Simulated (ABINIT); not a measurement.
Planning a run of ABINIT 10.8.3 on RbCl (Fm-3m). The input:

```
acell 3*1.0 Angstrom
rprim 
  0.000000000000 3.274000000000 3.274000000000
  3.274000000000 0.000000000000 3.274000000000
  3.274000000000 3.274000000000 -0.000000000000
ntypat 2
znucl 37 17
natom 2
typat 1 2
xred 
  0.000000000000 0.000000000000 0.000000000000
  0.500000000000 0.500000000000 0.500000000000
pp_dirpath "pseudos"
pseudos "Rb.upf, Cl.upf"
ecut 24
ngkpt 4 4 4
nshiftk 1
shiftk 0 0 0
kptopt 1
chksymbreak 0
irdden 1
istwfk *1
nband 608
prtvol 0
optdriver 6
gwr_task "HDIAGO"
paral_kgb 0
occopt 1
indata_prefix "in"
outdata_prefix "out"
tmpdata_prefix "tmp"
```

The database entry behind the starting cell differs from later determinations by our own check (about 0.5 % short), so it need not match the best structure at ambient conditions.

```sh
OMP_NUM_THREADS=1 mpirun -n 4 abinit run.abi > log
```

Q: How long will it take on 4 MPI ranks of AMD EPYC 9R45, shared host, and how much memory?

It took 16 s; on shared hardware allow 7.8 s to 31 s. Peak host memory was 1.9 GiB.

[Paths, hosts, dates, memory and timing lines, banners, echoed tables and standing remarks are left out of the program output.]

[Logs are printed without paths, hosts, clocks, repeated set-up lines and the standing remarks that a program may print on its own settings, such as how far it seeks lower states.]

[Runs of the session that timed out or met a known fault of the program may be left out.]

[Hosts, paths, dates, database ids (printed as entryN), source tags and the programs' standing remarks are cut or masked in the printed files.]

[G0W0 gaps are taken among the corrected bands and points alone; a level outside them can change the order at an edge.]

[Where the unnamed code stands beside ABINIT at settings called matched, ABINIT's density can come from a denser mesh and the files from another edition; pairs whose starting gaps differed by over 0.03 eV were left out, so agreement reads better than it is.]
